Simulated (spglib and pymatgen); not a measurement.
LuB2Ru: one structure

The cell below is in an arbitrary setting: basis, origin, orientation and order of atoms are not standard.

```
CELL_PARAMETERS angstrom
     -1.08312    -6.04384    -1.22683
     -4.85456     0.48502     1.89651
     -1.92051     1.41555    -5.27800
ATOMIC_POSITIONS crystal
  B  0.44170 0.48343 0.75836
  B  0.86946 0.48343 0.25836
  B  0.44170 0.81707 0.75836
  B  0.94170 0.98343 0.52996
  B  0.86946 0.81707 0.25836
  B  0.36946 0.98343 0.02996
  B  0.36946 0.31707 0.02996
  B  0.94170 0.31707 0.52996
  Lu 0.57176 0.15025 0.38365
  Lu 0.07176 0.65025 0.90467
  Lu 0.73940 0.15025 0.88365
  Lu 0.23940 0.65025 0.40467
  Ru 0.08671 0.15025 0.21354
  Ru 0.22445 0.15025 0.71354
  Ru 0.58671 0.65025 0.07478
  Ru 0.72445 0.65025 0.57478
```

Task: Determine the space group and list the independent atoms.

Result: Orthorhombic, point group mmm, Pearson symbol oP16; the primitive cell holds 16 atoms. Sites, in one of the equivalent choices of origin:

Space group Pnma (No. 62); a = 5.792 Å, b = 5.234 Å, c = 6.261 Å, α = β = γ = 90.00°

| atom | site | symmetry | x | y | z |
|---|---|---|---|---|---|
| Lu | 4c | .m. | 0.0105 | 0.2500 | 0.1662 |
| B | 8d | 1 | 0.1358 | 0.5832 | 0.4639 |
| Ru | 4c | .m. | 0.1806 | 0.2500 | 0.6811 |

Structure: Materials Project mp-29239, relaxed with DFT. Worked out with spglib and pymatgen to 0.01 Å.
